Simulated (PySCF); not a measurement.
Gas-phase reaction: BH2Cl + 2 BCl2 + HCl = 3 BHCl2

Method: PySCF energies plus ideal-gas RRHO corrections (1 bar). † marks an energy on the PBE0/def2-TZVP geometry and frequencies. MP2 and CCSD(T) freeze the core. Open shells (unrestricted): BCl2 (multiplicity 2); the rest are closed-shell singlets. BH2Cl: computed as isolated molecules; such fragments, hydroxides, amides, oligomers or adducts are transient or little studied in the gas. MP2 isn't extrapolated to the basis-set limit; its ΔH°(298 K) is -532.7 kJ in def2-SVP and -527.0 kJ in def2-TZVPP. CCSD(T) isn't extrapolated to the basis-set limit; its ΔH°(298 K) is -522.2 kJ in def2-SVP and -513.2 kJ in def2-TZVPP. The harmonic model lacks anharmonicity and excited electronic states, which grow with temperature; levels with a mode under 35 cm⁻¹ are left out.

ΔH° and ΔS° at 298 K: CCSD(T)/def2-SVP† -522 kJ, -158 J/K; M06-2X/def2-TZVP† -514 kJ, -158 J/K; MP2/def2-SVP† -533 kJ, -158 J/K; MP2/def2-TZVPP† -527 kJ, -158 J/K; PBE/def2-TZVP† -499 kJ, -158 J/K.

**Question.** With the heat capacities included, give log10 K (1 bar) at 500, 600, 1000, 1800, 2000 K from CCSD(T)/def2-SVP†, M06-2X/def2-TZVP†, MP2/def2-SVP†, MP2/def2-TZVPP†, PBE/def2-TZVP†.

**Answer.** 
```tsv
T (K)	CCSD(T)/def2-SVP†	M06-2X/def2-TZVP†	MP2/def2-SVP†	MP2/def2-TZVPP†	PBE/def2-TZVP†
500	46.3	45.4	47.4	46.8	43.8
600	37.2	36.4	38.1	37.6	35.1
1000	19.0	18.5	19.5	19.2	17.8
1800	7.0	6.7	7.3	7.1	6.3
2000	5.5	5.3	5.8	5.6	4.9
```
